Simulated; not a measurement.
# SiGe in Fm-3m

```cif
data_Ge4Si4
_chemical_formula_sum 'Ge4 Si4'
_space_group_name_H-M_alt 'Fm-3m'
_space_group_IT_number 225
_space_group_name_Hall '-F 4 2 3'
_cell_length_a 5.23858
_cell_length_b 5.23858
_cell_length_c 5.23858
_cell_angle_alpha 90.000
_cell_angle_beta 90.000
_cell_angle_gamma 90.000
loop_
_atom_site_label
_atom_site_type_symbol
_atom_site_symmetry_multiplicity
_atom_site_Wyckoff_symbol
_atom_site_fract_x
_atom_site_fract_y
_atom_site_fract_z
_atom_site_occupancy
Ge1 Ge 4 a 0.00000 0.00000 0.00000 1
Si1 Si 4 b 0.50000 0.50000 0.50000 1
```

What layers does a cut along (211) meet, and what is the surface unit cell?

Surface mesh 3.704 Å × 9.073 Å, angle 90.0°, area 33.61 Å². The stacking repeats (up to a lateral shift) every 1.069 Å. Layers (atoms within 0.1 Å grouped), per mesh:

```
layer  height (Å)  atoms  gap to next (Å)
-----  ----------  -----  ---------------
1            0.00  Si Ge             1.07
```

Cell and atoms are relaxed ones (PBE, not spin-polarised, no dispersion term). This is a model phase: the elements were set into a structure type, and it need not exist. Analysis: spglib and pymatgen, 0.01 Å.
